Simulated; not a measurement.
# k-point convergence of GW for P (layers cut from the bulk crystal)

Aim: the G0W0 gap of P (layers cut from the bulk crystal) on a series of meshes, at fixed bands and cutoff.

Calculated with an electronic-structure code; G0W0 on PBE, plane waves, PAW.

Report form: the programs' logs are mostly left out.

### 1. Set-up

The cell holds 4 atoms: 4 P. Its edges and angles: a = 4.440 Å, b = 3.297 Å, c = 27.400 Å, α = 90.0°, β = 90.0°, γ = 90.0°. It derives from P. Vacuum lies along c.

The structure was relaxed with PBE-D3(BJ). The runs that relaxed it are not among those shown. The default PAW set here is soft_1. Its files were made with PBE. The Coulomb interaction is cut off across the vacuum.

### 2. The 2×2×1 mesh

G0W0 replaces the xc potential by the self-energy, built once from these orbitals. Only a window of levels is corrected, while the sums run over the empty bands that the input names.

Input file input.yaml:

```yaml
crystal:
  lattice:
    - [4.4396593299, 0.0, 0.0]
    - [0.0, 3.2973472277, 0.0]
    - [0.0, 0.0, 27.4]
  atoms:
    - { symbol: P, position: [0.4175149717, 0.3983795, 0.4612761587] }
    - { symbol: P, position: [0.0824850283, 0.8983795, 0.4612761587] }
    - { symbol: P, position: [0.9175149717, 0.8983795, 0.5387238413] }
    - { symbol: P, position: [0.5824850283, 0.3983795, 0.5387238413] }
  periodic: [true, true, false]
kpoints:
  mp_grid: { grid: [2, 2, 1] }
hamiltonian:
  xc: pbe
  pseudopotentials: { kind: paw, paw: { folder: "./paw" } }
scf:
  occupations: { method: fixed }
gw:
  n_empty_bands: 302
  ecut_chi: 48.0
  qp_bands: [v2, c2]
  qp_kpoints: band_edges
  screening: { model: contour_deformation }
```

The run is started by

```
$ dft run input.yaml --threads 3 --pin off --max-ram 92160MiB --backend cuda --events-out ev --progress --plain --runs-dir out --devices 1 --max-vram 13GiB
```

Wall time 20 s (1 × NVIDIA H100 80GB HBM3 (shared by 6 runs) with 3 threads of AMD EPYC 7R13 (Zen 3), shared host); peak memory 1.3 GiB.

Numbers from this step:

- bands summed: 312
- plane waves in the screening matrix: 309
- q-points in the mesh: 4
- G0W0 gap on the mesh: 0.5875 eV
- k of the valence top: 0, 0, 0
- k of the conduction bottom: 0, 0, 0
- starting gap on the mesh: 0.7009 eV
- Z at the valence top: 0.6375
- Z at the conduction bottom: 0.6522
- least direct G0W0 gap on the computed points: 0.5875 eV

The gap on the mesh goes from 0.70 eV to 0.59 eV, a correction of −0.11 eV. Between the two edge states, bare exchange in place of the xc potential would open the gap by 5.42 eV, and correlation takes back 5.53 eV.

### 3. The 4×4×1 mesh

A second mesh at equal bands and cutoff isolates the sampling error.

Edit input.yaml of step 2 so:

```diff
@@ -12,3 +12,3 @@
 kpoints:
-  mp_grid: { grid: [2, 2, 1] }
+  mp_grid: { grid: [4, 4, 1] }
 hamiltonian:
```

It took 24 s on 1 × NVIDIA H100 80GB HBM3 (shared by 6 runs) with 3 threads; peak memory 1.6 GiB; 9.6 s of CPU time.

This step gave:

* bands summed: 312
* plane waves in the screening matrix: 309
* q-points in the mesh: 16
* G0W0 gap on the mesh: 1.254 eV
* k of the valence top: 0, 0, 0
* k of the conduction bottom: 0, 0, 0
* starting gap on the mesh: 0.7331 eV
* Z at the valence top: 0.6645
* Z at the conduction bottom: 0.6773
* least direct G0W0 gap on the computed points: 1.254 eV

Against the run with 2×2×1 mesh, 302 empty bands, screening to 48 eV, the gap moves by +0.67 eV, while the start moved by +0.03 eV.

### 4. The 6×8×1 mesh

Edit input.yaml of step 3 so:

```diff
@@ -12,3 +12,3 @@
 kpoints:
-  mp_grid: { grid: [4, 4, 1] }
+  mp_grid: { grid: [6, 8, 1] }
 hamiltonian:
```

Run time: 36 s. Hardware: 1 × NVIDIA H100 80GB HBM3 (shared by 6 runs) with 3 threads; peak memory 2.2 GiB; 26 s of CPU time.

Numbers from this step:

```yaml
bands_summed: 312
plane_waves_in_the_screening_matrix: 309
g0w0_gap_on_the_mesh: 1.400 eV
k_of_the_valence_top: 0, 0, 0
k_of_the_conduction_bottom: 0, 0, 0
starting_gap_on_the_mesh: 0.7373 eV
least_direct_g0w0_gap_on_the_computed_points: 1.400 eV
```

Against the run with 4×4×1 mesh, 302 empty bands, screening to 48 eV, the gap moves by +0.15 eV.

### 5. The 8×10×1 mesh

Edit input.yaml of step 4 so:

```diff
@@ -12,3 +12,3 @@
 kpoints:
-  mp_grid: { grid: [6, 8, 1] }
+  mp_grid: { grid: [8, 10, 1] }
 hamiltonian:
```

The job ended after 84 s (1 × NVIDIA H100 80GB HBM3 (shared by 6 runs) with 3 threads; peak memory 2.7 GiB).

Numbers from this step:

```
bands summed                                 : 312
plane waves in the screening matrix          : 309
G0W0 gap on the mesh                         : 1.434 eV
k of the valence top                         : 0, 0, 0
k of the conduction bottom                   : 0, 0, 0
starting gap on the mesh                     : 0.7379 eV
least direct G0W0 gap on the computed points : 1.434 eV
```

Against the run with 6×8×1 mesh, 302 empty bands, screening to 48 eV, the gap moves by +0.03 eV.

### 6. The meshes together

Times are wall times on 1 × NVIDIA H100 80GB HBM3 (shared by 6 runs) with 3 threads of AMD EPYC 7R13 (Zen 3), shared host, good to a factor of about two.

```csv
mesh,points,irreducible,start (eV),G0W0 (eV),shift (eV),mean of 1 + 4πα/V (set by the cell height),time
2×2×1,4,4,0.701,0.588,−0.113,9.99,20 s
4×4×1,16,9,0.733,1.254,+0.521,4.36,24 s
6×8×1,48,20,0.737,1.400,+0.662,3.55,36 s
8×10×1,80,30,0.738,1.434,+0.696,3.28,84 s
```

### 7. Outcome

```json
{
  "2×2×1": "0.588 eV (shift −0.113)",
  "4×4×1": "1.254 eV (shift +0.521)",
  "6×8×1": "1.400 eV (shift +0.662)",
  "8×10×1": "1.434 eV (shift +0.696)",
  "settings": "PBE start, 302 empty bands, 48 eV"
}
```

What this shows: The shift is −0.11 eV on 2×2×1 and +0.70 eV on 8×10×1; the last step moves it by +0.034 eV. The mean of 1 + 4πα/V (set by the cell height) ranges from 3.28 to 9.99 and ends at 3.28; the coarsest mesh overstates it. From 4 to 80 points the time grows 4.1-fold. Bands and cutoff are modest here, so the values stand off the basis limit. The mesh in the plane is coarse for a sheet; gap and any exciton binding can still move on denser ones.

[Paths, hosts, dates, memory and timing lines, banners, echoed tables and standing remarks are left out of the program output.]

[Logs are printed without paths, hosts, clocks, repeated set-up lines and the standing remarks that a program may print on its own settings, such as how far it seeks lower states.]

[Runs of the session that timed out or met a known fault of the program may be left out.]

[Cells called generated may have been cut or substituted from an entry of the Crystallography Open Database or the Materials Project.]

[Hosts, paths, dates, database ids (printed as entryN), source tags and the programs' standing remarks are cut or masked in the printed files.]
